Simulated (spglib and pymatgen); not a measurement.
```cif
data_Dy12Os4
_chemical_formula_sum 'Dy12 Os4'
_space_group_name_H-M_alt 'Pnma'
_space_group_IT_number 62
_space_group_name_Hall '-P 2ac 2n'
_cell_length_a 7.36204
_cell_length_b 9.02258
_cell_length_c 6.33116
_cell_angle_alpha 90.000
_cell_angle_beta 90.000
_cell_angle_gamma 90.000
loop_
_atom_site_label
_atom_site_type_symbol
_atom_site_symmetry_multiplicity
_atom_site_Wyckoff_symbol
_atom_site_fract_x
_atom_site_fract_y
_atom_site_fract_z
_atom_site_occupancy
Dy1 Dy 8 d 0.17326 0.06351 0.16956 1
Dy2 Dy 4 c 0.04175 0.25000 0.62805 1
Os1 Os 4 c 0.38416 0.25000 0.46455 1
```

Q: Describe the stacking of atomic layers parallel to (001) and the surface mesh of an ideal cut.

A: Surface mesh 7.362 Å × 9.023 Å, angle 90.0°, area 66.42 Å². The stacking repeats (up to a lateral shift) every 6.331 Å. Layers (atoms within 0.1 Å grouped), per mesh:

```csv
layer,height (Å),atoms,gap to next (Å)
1,0.00,Dy2,0.26
2,0.26,Dy,0.59
3,0.85,Os,0.45
4,1.30,Os,0.59
5,1.88,Dy,0.26
6,2.15,Dy2,1.02
7,3.17,Dy2,0.26
8,3.43,Dy,0.59
9,4.01,Os,0.45
10,4.46,Os,0.59
11,5.05,Dy,0.26
12,5.31,Dy2,1.02
```

The structure is the DFT-relaxed one (GGA, GGA+U or r2SCAN) of Materials Project entry mp-1189887. Worked out with spglib and pymatgen to 0.01 Å.
